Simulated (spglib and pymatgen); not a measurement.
```
Na3Mo(OF)3
1.0
    2.78347     1.60704     4.83540
   -2.78347     1.60704     4.83540
    0.00000    -3.21407     4.83540
Na Mo O F
3 1 3 3
Direct
  0.22602   0.22602   0.22602
  0.50992   0.50992   0.50992
  0.72763   0.72763   0.72763
  0.00022   0.00022   0.00022
  0.68868   0.90602   0.25466
  0.25466   0.68868   0.90602
  0.90602   0.25466   0.68868
  0.35979   0.12880   0.82407
  0.82407   0.35979   0.12880
  0.12880   0.82407   0.35979
```

Give the reciprocal lattice vectors (with 2π) and the volume of the Brillouin zone.

rows in 1/Å:
```
 1.1287   0.6516   0.4331
-1.1287   0.6516   0.4331
 0.0000  -1.3033   0.4331
```

Zone volume 1.911 Å⁻³.

Reduce the Γ-centred 7×7×7 Monkhorst–Pack mesh by symmetry and time reversal: how many points are left?

60 of 343.

Coordinates from mp-18753 of the Materials Project (computed, not measured). Worked out with spglib and pymatgen to 0.01 Å.
